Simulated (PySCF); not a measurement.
Gas-phase reaction: SnBr₂ + 2 Cl = SnCl₂ + Br₂

Computed with PySCF and rigid-rotor harmonic-oscillator thermochemistry at 1 bar. † marks an energy on the PBE0/def2-TZVP geometry and frequencies; other levels use their own. MP2 freezes the core. Open shells (unrestricted): Cl (multiplicity 2); the rest are closed-shell singlets. Spin-orbit splitting is ignored; it lowers the true energy and changes the entropy of Cl. Sn: scalar-relativistic def2 core potential, no spin-orbit coupling. Br: all electrons, no relativistic terms. MP2 isn't extrapolated to the basis-set limit.

PBE/def2-SVP gives ΔH°(298 K) = -317 kJ.

Task: What do BLYP/def2-TZVP†, r2SCAN/def2-TZVP†, MP2/def2-SVP† give?

Result: BLYP/def2-TZVP†: -296 kJ; r2SCAN/def2-TZVP†: -301 kJ; MP2/def2-SVP†: -234 kJ. For scale, ΔH°(298 K) is -317 kJ at this level, -308 kJ at ωB97M-V/def2-TZVP†, and runs from -393 to -134 kJ over the 18 levels computed († marks an energy on the PBE0/def2-TZVP geometry).
